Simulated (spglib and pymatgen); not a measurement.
**TiNi: a form to analyse**

Space group P2₁/m (No. 11); a = 2.8917 Å, b = 3.9670 Å, c = 4.8256 Å, α = 90.00°, β = 105.23°, γ = 90.00°

| atom | site | symmetry | x | y | z |
|---|---|---|---|---|---|
| Ti | 2e | m | 0.3696 | 0.2500 | 0.2171 |
| Ni | 2e | m | 0.0766 | 0.2500 | 0.6711 |

### Question
Compute the powder pattern for Fe Kα radiation (λ = 1.93735 Å).

### Answer
Simulated powder pattern, Fe Kα, λ = 1.93735 Å (kinematic, ideal powder, no thermal factors, no anomalous dispersion; the 30 strongest lines at most, above 1 %, up to 2θ = 90°):

```json
[
 {"2θ (°)": "24.02", "d (Å)": "4.656", "I/Imax (%)": "29", "hkl": "(001)"},
 {"2θ (°)": "37.42", "d (Å)": "3.020", "I/Imax (%)": "4.8", "hkl": "(011)"},
 {"2θ (°)": "40.63", "d (Å)": "2.790", "I/Imax (%)": "11", "hkl": "(100)"},
 {"2θ (°)": "41.56", "d (Å)": "2.730", "I/Imax (%)": "11", "hkl": "(-1 0 1)"},
 {"2θ (°)": "49.18", "d (Å)": "2.328", "I/Imax (%)": "62", "hkl": "(002)"},
 {"2θ (°)": "50.23", "d (Å)": "2.282", "I/Imax (%)": "78", "hkl": "(110)"},
 {"2θ (°)": "51.02", "d (Å)": "2.249", "I/Imax (%)": "100", "hkl": "(-1 1 1)"},
 {"2θ (°)": "53.38", "d (Å)": "2.157", "I/Imax (%)": "13", "hkl": "(101)"},
 {"2θ (°)": "55.63", "d (Å)": "2.076", "I/Imax (%)": "9.2", "hkl": "(-1 0 2)"},
 {"2θ (°)": "57.69", "d (Å)": "2.008", "I/Imax (%)": "66", "hkl": "(012)"},
 {"2θ (°)": "58.47", "d (Å)": "1.983", "I/Imax (%)": "74", "hkl": "(020)"},
 {"2θ (°)": "61.50", "d (Å)": "1.895", "I/Imax (%)": "81", "hkl": "(111)"},
 {"2θ (°)": "63.56", "d (Å)": "1.839", "I/Imax (%)": "64", "hkl": "(-1 1 2)"},
 {"2θ (°)": "64.12", "d (Å)": "1.825", "I/Imax (%)": "4.1", "hkl": "(021)"},
 {"2θ (°)": "73.63", "d (Å)": "1.617", "I/Imax (%)": "4.2", "hkl": "(120)"},
 {"2θ (°)": "74.26", "d (Å)": "1.605", "I/Imax (%)": "4.5", "hkl": "(-1 2 1)"},
 {"2θ (°)": "74.88", "d (Å)": "1.593", "I/Imax (%)": "4.9", "hkl": "(102)"},
 {"2θ (°)": "77.24", "d (Å)": "1.552", "I/Imax (%)": "3.8", "hkl": "(003)"},
 {"2θ (°)": "78.02", "d (Å)": "1.539", "I/Imax (%)": "6.6", "hkl": "(-1 0 3)"},
 {"2θ (°)": "79.82", "d (Å)": "1.510", "I/Imax (%)": "29", "hkl": "(022)"},
 {"2θ (°)": "83.14", "d (Å)": "1.460", "I/Imax (%)": "6.9", "hkl": "(121)"},
 {"2θ (°)": "84.16", "d (Å)": "1.445", "I/Imax (%)": "4.2", "hkl": "(013)"},
 {"2θ (°)": "84.21", "d (Å)": "1.445", "I/Imax (%)": "25", "hkl": "(-2 0 1)"},
 {"2θ (°)": "84.93", "d (Å)": "1.435", "I/Imax (%)": "1.6", "hkl": "(-1 1 3)"},
 {"2θ (°)": "84.98", "d (Å)": "1.434", "I/Imax (%)": "5.2", "hkl": "(-1 2 2)"},
 {"2θ (°)": "87.95", "d (Å)": "1.395", "I/Imax (%)": "2.2", "hkl": "(200)"}
]
```

Coordinates from mp-1048 of the Materials Project (computed, not measured). By spglib and pymatgen, symprec 0.01 Å.
